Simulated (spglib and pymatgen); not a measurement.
Space group Fm-3c (No. 226); a = b = c = 12.2337 Å, α = β = γ = 90.00°

```csv
atom,site,symmetry,x,y,z
Rb,8a,432,0.2500,0.2500,0.2500
Zn,8b,m-3.,0.0000,0.0000,0.0000
Zn,96i,m..,0.0000,0.1799,0.1184
```

**Question.** Decompose the zone-centre vibrations into irreducible representations and say which are IR or Raman active.

**Answer.** Point group m-3m, 28 atoms in the primitive cell, 84 modes. Γ = 2A1g + 2A2g + 4Eg + 5T1g + 4T2g + A1u + A2u + 2Eu + 7T1u + 6T2u. Acoustic: T1u. IR active: 6T1u. Raman active: 2A1g + 4Eg + 4T2g. Silent: 2A2g + 5T1g + A1u + A2u + 2Eu + 6T2u. (Labels as in phonopy's character tables, standard setting.)

Coordinates from mp-2504 of the Materials Project (computed, not measured). By spglib and pymatgen, symprec 0.01 Å.
